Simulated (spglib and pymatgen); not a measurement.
# CsAsF₆: one structure

A powder of CsAsF$_{6}$ is trigonal.

Simulated powder pattern, Co Kα, λ = 1.79026 Å (kinematic, ideal powder, no thermal factors, no anomalous dispersion; the 18 strongest lines at most, above 1 %, up to 2θ = 90°):

```tsv
2θ (°)	I/Imax (%)
26.85	100
30.63	71
39.92	5.3
41.18	19
43.73	17
47.42	12
49.84	52
55.33	9.7
56.65	5.7
63.77	9.3
64.57	11
70.48	18
71.24	9.3
75.79	13
77.66	11
83.19	10
88.28	5.2
89.38	4.2
```

Index the lines and give the lattice centring and cell parameters.

Centring R, a = b = 7.7117 Å, c = 7.8662 Å, α = β = 90.00°, γ = 120.00°. Lines: 26.85° (1 1 -2 0), 30.63° (0 1 -1 2), 39.92° (0003), 41.18° (2 0 -2 2), 43.73° (2 1 -3 1)+(3 -1 -2 1), 47.42° (3 0 -3 0), 49.84° (3 -2 -1 2)+(1 2 -3 2), 55.33° (2 2 -4 0), 56.65° (1 0 -1 4), 63.77° (0 2 -2 4), 64.57° (4 -1 -3 2)+(3 1 -4 2), 70.48° (2 1 -3 4)+(3 -1 -2 4), 71.24° (0 4 -4 2), 75.79° (1 4 -5 0)+(4 1 -5 0), 77.66° (5 -3 -2 2)+(2 3 -5 2), 83.19° (4 -3 -1 4)+(1 3 -4 4), 88.28° (3 3 -6 0), 89.38° (4 0 -4 4). The structure behind the pattern has space group R-3, hexagonal axes (No. 148); the lines alone need not fix it.

Coordinates from mp-9820 of the Materials Project (computed, not measured). Worked out with spglib and pymatgen to 0.01 Å.
